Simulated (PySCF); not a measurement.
Input file for PySCF: D3(BJ) and D4 dispersion corrections on C4H8 (SMILES C/C=C/C).

```python
from pyscf import gto
from pyscf.dispersion import dftd3, dftd4

mol = gto.M(
    atom='''
    C     1.93453245   -0.07119682   -0.23181248
    C     0.57006404   -0.06928362    0.38221735
    C    -0.57007122    0.06909150   -0.28498011
    C    -1.93453138    0.07124801    0.32906432
    H     1.88408616    0.05684345   -1.31418604
    H     2.46059781   -1.00784353   -0.02443032
    H     2.55377986    0.73276859    0.17713393
    H     0.52883027   -0.19225396    1.46269173
    H    -0.52882740    0.19209537   -1.36545050
    H    -2.55387161   -0.73265917   -0.07985029
    H    -2.46049089    1.00794968    0.12164906
    H    -1.88409810   -0.05675949    1.41144245
    ''',
    basis='def2-svp',
    charge=0, spin=0, verbose=0, max_memory=1800)
d3, d4 = {}, {}
for xc in ['hf', 'pbe', 'blyp', 'revpbe', 'tpss', 'r2scan', 'b3lyp', 'pbe0', 'bhlyp', 'camb3lyp', 'b2plyp']:
    d3[xc] = float(dftd3.DFTD3Dispersion(mol, xc=xc, version='d3bj', atm=False).get_dispersion()['energy'])
    print(f'D3(BJ) {xc:10s} {d3[xc]:14.8f} Eh')
for xc in ['hf', 'pbe', 'blyp', 'revpbe', 'tpss', 'r2scan', 'b3lyp', 'pbe0', 'bhlyp', 'camb3lyp', 'b2plyp']:
    d4[xc] = float(dftd4.DFTD4Dispersion(mol, xc={'camb3lyp': 'cam-b3lyp'}.get(xc, xc), atm=True).get_dispersion()['energy'])
    print(f'D4     {xc:10s} {d4[xc]:14.8f} Eh')
```

It printed:

```
D3(BJ) hf            -0.06181104 Eh
D3(BJ) pbe           -0.00740017 Eh
D3(BJ) blyp          -0.01520453 Eh
D3(BJ) revpbe        -0.01948711 Eh
D3(BJ) tpss          -0.00908088 Eh
D3(BJ) r2scan        -0.00204014 Eh
D3(BJ) b3lyp         -0.01231988 Eh
D3(BJ) pbe0          -0.00617635 Eh
D3(BJ) bhlyp         -0.00926917 Eh
D3(BJ) camb3lyp      -0.00526842 Eh
D3(BJ) b2plyp        -0.00546030 Eh
D4     hf            -0.02618261 Eh
D4     pbe           -0.00660034 Eh
D4     blyp          -0.01495244 Eh
D4     revpbe        -0.02400396 Eh
D4     tpss          -0.00893491 Eh
D4     r2scan        -0.00169288 Eh
D4     b3lyp         -0.01048772 Eh
D4     pbe0          -0.00548872 Eh
D4     bhlyp         -0.00707119 Eh
D4     camb3lyp      -0.00543276 Eh
D4     b2plyp        -0.00459406 Eh
```

The run finished.

Cost: around 0.020 core-seconds (rough).
